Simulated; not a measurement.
```yaml
crystal:
  lattice:
    - [1.82608, 1.05429, 7.01216]
    - [-1.82608, 1.05429, 7.01216]
    - [0.00000, -2.10857, 7.01216]
  atoms:
    - { symbol: Hf, position: [0.00000, 0.00000, 0.00000] }
    - { symbol: S, position: [0.26458, 0.26458, 0.26458] }
    - { symbol: S, position: [0.73542, 0.73542, 0.73542] }
```

Problem. Compute the reciprocal basis b1, b2, b3 (a_i·b_j = 2π δ_ij).

Solution. rows in 1/Å:
```
 1.7204   0.9933   0.2987
-1.7204   0.9933   0.2987
 0.0000  -1.9866   0.2987
```

Zone volume 3.062 Å⁻³.

Problem. How many irreducible k-points remain of a Γ-centred 14×14×14 mesh, with time reversal?

Solution. 288 of 2744.

Problem. Which high-symmetry points and path would a band plot use?

Solution. Several could match; the one computed here: the path of Hinuma et al. (seekpath, lattice type hR1): Γ–T, T–H_2, H_0–L, L–Γ, Γ–S_0, S_2–F, F–Γ.

```tsv
point	k1	k2	k3
Γ	0.0000	0.0000	0.0000
T	0.5000	0.5000	0.5000
H_2	0.8183	0.1817	0.5000
H_0	0.5000	-0.1817	0.1817
L	0.5000	0.0000	0.0000
S_0	0.3409	-0.3409	0.0000
S_2	0.6591	0.0000	0.3409
F	0.5000	0.0000	0.5000
```

The structure was relaxed: PBE, not spin-polarised, no dispersion term. This is a model phase: the elements were set into a structure type, and it need not exist. Analysis: spglib and pymatgen, 0.01 Å.
